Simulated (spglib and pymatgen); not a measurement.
Space group Pm-3m (No. 221); a = 3.587 Å, b = 3.587 Å, c = 3.587 Å, α = 90.00°, β = 90.00°, γ = 90.00°

```tsv
atom	site	symmetry	x	y	z
Y	1b	m-3m	0.5000	0.5000	0.5000
Au	1a	m-3m	0.0000	0.0000	0.0000
```

Q: Decompose the zone-centre vibrations into irreducible representations and say which are IR or Raman active.

A: Point group m-3m, 2 atoms in the primitive cell, 6 modes. Γ = 2T1u. Acoustic: T1u. IR active: T1u. Raman active: none. Silent: none. (Labels as in phonopy's character tables, standard setting.)

Q: Can this crystal be polar, piezoelectric or chiral, and how many independent tensor components has it?

A: 
| Property | Result |
|---|---|
| Point group | m-3m |
| Centre of inversion | yes |
| Chiral (Sohncke) group | no |
| Spontaneous polarisation | forbidden |
| Dielectric tensor | 1 independent; non-zero ε11, ε22, ε33 |
| Piezoelectric tensor | all zero |
| Elastic tensor | 3 independent; non-zero C11, C12, C13, C22, C23, C33, C44, C55, C66 |

(Cartesian frame: a along x, b in the xy plane; Voigt indices.)

Structure: Materials Project mp-11261, relaxed with DFT. By spglib and pymatgen, symprec 0.01 Å.
